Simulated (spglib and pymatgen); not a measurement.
## ZnP4 structure problem

ZnP4: tetragonal, a = 5.0459 Å, b = 5.0459 Å, c = 14.6337 Å, α = 90.00°, β = 90.00°, γ = 90.00°.

Task: Compute d for (-1 0 1) and (0 -1 1) and their interplanar angle.

Result: d(-1 0 1) = 4.770 Å, d(0 -1 1) = 4.770 Å, angle between normals 83.9°; both lie in the zone [111].

Task: Give the spacings of the planes (2 1 -1) and (3 -2 3) and the angle between them.

Result: d(2 1 -1) = 2.230 Å, d(3 -2 3) = 1.345 Å, angle between normals 64.6°; both lie in the zone [1 -9 -7].

Task: Give the spacings of the planes (1 3 -2) and (-1 1 2) and the angle between them.

Result: d(1 3 -2) = 1.559 Å, d(-1 1 2) = 3.207 Å, angle between normals 72.6°; both lie in the zone [201].

Structure: Materials Project mp-14587, relaxed with DFT. (spglib and pymatgen; tolerance 0.01 Å.)
